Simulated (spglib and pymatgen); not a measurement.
## Tb$_{2}$ZnSb$_{4}$: one structure

A powder of Tb2ZnSb4 is tetragonal.

Simulated powder pattern, Cu Kα1, λ = 1.54056 Å (kinematic, ideal powder, no thermal factors, no anomalous dispersion; the 18 strongest lines at most, above 1 %, up to 2θ = 90°):

```
2θ (°)  I/Imax (%)
------  ----------
22.49           10
26.77           14
27.35           22
29.35          8.8
30.71           23
34.04           28
34.51          100
35.95          9.0
41.98           42
50.34           20
50.49          9.6
50.83          7.7
55.11           14
56.44          9.7
60.88           14
67.57           17
71.90           23
84.51          6.0
```

**Question.** Assign Miller indices and find the cell.

**Answer.** Centring P, a = b = 4.301 Å, c = 9.983 Å, α = β = γ = 90.00°. Lines: 22.49° (101), 26.77° (003), 27.35° (102), 29.35° (110), 30.71° (111), 34.04° (103), 34.51° (112), 35.95° (004), 41.98° (200), 50.34° (105), 50.49° (203), 50.83° (212), 55.11° (213), 56.44° (204), 60.88° (220), 67.57° (215), 71.90° (312), 84.51° (217). The structure behind the pattern has space group P-4m2 (No. 115); the lines alone need not fix it.

The structure is the DFT-relaxed one (GGA, GGA+U or r2SCAN) of Materials Project entry mp-1217675. (spglib and pymatgen; tolerance 0.01 Å.)
